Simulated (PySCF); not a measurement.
Gas-phase reaction: 4 AlH(CH₃)₂ ⇌ 2 AlCH₃ + Al₂H₆ + 2 C₃H₈

Method: PySCF energies plus ideal-gas RRHO corrections (1 bar). † marks an energy on the PBE0/def2-TZVP geometry and frequencies; other levels use their own. CCSD(T) freezes the core. All species are closed-shell singlets. AlH(CH₃)₂, AlCH₃, Al₂H₆: computed as isolated molecules; such fragments, hydroxides, amides, oligomers or adducts are transient or little studied in the gas. CCSD(T) isn't extrapolated to the basis-set limit.

CCSD(T)/def2-TZVPP† gives ΔH°(298 K) = 237 kJ.

What do CCSD(T)/def2-SVP†, PBE0/def2-QZVP†, PBE0/def2-TZVP give?

CCSD(T)/def2-SVP†: 170 kJ; PBE0/def2-QZVP†: 258 kJ; PBE0/def2-TZVP: 250 kJ. For scale, ΔH°(298 K) is 237 kJ at this level, 257 kJ at ωB97M-V/def2-TZVP†, and runs from 170 to 290 kJ over the 19 levels computed.
